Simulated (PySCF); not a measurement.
Gas-phase reaction: MoOF4 + 2 F → MoF6 + O

Energies from PySCF, thermal terms from the rigid-rotor harmonic-oscillator model, ideal gas at 1 bar. † marks an energy on the PBE0/def2-TZVP geometry and frequencies; other levels use their own. CCSD(T) freezes the core. Open shells (unrestricted): F (multiplicity 2), O (multiplicity 3); the rest are closed-shell singlets. Spin-orbit splitting is ignored; it lowers the true energy and changes the entropy of F, O. B3LYP is the form with VWN-RPA correlation. Mo: scalar-relativistic def2 core potential, no spin-orbit coupling. CCSD(T) isn't extrapolated to the basis-set limit. Warning, large T1 diagnostic: MoF6, MoOF4 (CCSD(T)/def2-SVP†).

```json
[
 {"level": "B3LYP/def2-TZVP†", "ΔH°(298 K), kJ": "-181"},
 {"level": "BLYP/def2-TZVP†", "ΔH°(298 K), kJ": "(withheld)"},
 {"level": "CCSD(T)/def2-SVP†", "ΔH°(298 K), kJ": "(withheld)"},
 {"level": "M06-2X/def2-TZVP†", "ΔH°(298 K), kJ": "(withheld)"},
 {"level": "PBE/def2-SVP", "ΔH°(298 K), kJ": "-244"},
 {"level": "PBE/def2-TZVP†", "ΔH°(298 K), kJ": "(withheld)"},
 {"level": "PBE0/def2-QZVP†", "ΔH°(298 K), kJ": "-186"},
 {"level": "ωB97M-V/def2-TZVP†", "ΔH°(298 K), kJ": "-180"},
 {"level": "ωB97X-V/def2-TZVP†", "ΔH°(298 K), kJ": "-180"}
]
```

### Question
Fill in the missing entries.

### Answer

- BLYP/def2-TZVP†, ΔH°(298 K), kJ: -201
- CCSD(T)/def2-SVP†, ΔH°(298 K), kJ: -138
- M06-2X/def2-TZVP†, ΔH°(298 K), kJ: -152
- PBE/def2-TZVP†, ΔH°(298 K), kJ: -209
